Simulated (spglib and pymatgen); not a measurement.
Simulated powder pattern, Cu Kα, λ = 1.54184 Å (kinematic, ideal powder, no thermal factors, no anomalous dispersion; the 14 strongest lines at most, above 1 %, up to 2θ = 90°):

```
2θ (°)  I/Imax (%)
------  ----------
24.07          100
24.87           43
26.30           44
26.87           55
27.06           49
30.28           46
33.77           32
36.02           57
38.98           29
42.70           31
42.95           32
45.41           35
47.70           33
51.04           32
```

Question: Which structure gives this pattern?
A. Er2S3, Pnma (No. 62), a = 10.5030 Å, b = 3.8135 Å, c = 10.4092 Å, α = β = γ = 90.00°
B. WS2, P-6m2 (No. 187), a = b = 3.1835 Å, c = 16.9506 Å, α = β = 90.00°, γ = 120.00°
C. Er2S3, P2₁/m (No. 11), a = 10.9026 Å, b = 3.8908 Å, c = 11.1598 Å, α = γ = 90.00°, β = 108.86°
D. Er2S3, P2₁/m (No. 11), a = 10.0716 Å, b = 3.9732 Å, c = 17.4812 Å, α = γ = 90.00°, β = 98.64°

Answer: A, Er2S3, Pnma (No. 62), a = 10.5030 Å, b = 3.8135 Å, c = 10.4092 Å, α = β = γ = 90.00°

Other candidates: Er2S3, DFT-relaxed, Materials Project mp-9092; Er2S3, DFT-relaxed, Materials Project mp-2234; WS2, DFT-relaxed, Materials Project mp-1023937.

Coordinates from mp-1106290 of the Materials Project (computed, not measured). Analysis: spglib and pymatgen, 0.01 Å.
